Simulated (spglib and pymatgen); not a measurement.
Film: PrGeRh, Pnma (No. 62), a = 7.2871 Å, b = 4.5211 Å, c = 7.3953 Å, α = β = γ = 90.00°.

Substrate: GaN, P6₃mc (No. 186), a = b = 3.1889 Å, c = 5.1924 Å, α = β = 90.00°, γ = 120.00°; face (100).

Problem. Find a small coincidence cell for low-index faces of PrGeRh on GaN (100), and its misfit.

Solution. Several could match; the one computed here: lattice matching after Zur and McGill, cells up to 250 Å², about 3 % in length and 1 % in angle, strain as put on the film; geometry alone, chemistry at the interface ignored.

```tsv
film face	film meshes	substrate meshes	area (Å²)	side 1 (Å)	side 2 (Å)	angle (°)	strain 1 (%)	strain 2 (%)
(100)	none	–	–	–	–	–	–	–
(010)	3	10	165.6	10.38	16.77	72.0	+0.0	+2.6
(001)	none	–	–	–	–	–	–	–
(110)	none	–	–	–	–	–	–	–
```

GaN: Structure: Materials Project mp-804, relaxed with DFT.

Structure: Materials Project mp-1095680, relaxed with DFT. By spglib and pymatgen, symprec 0.01 Å.
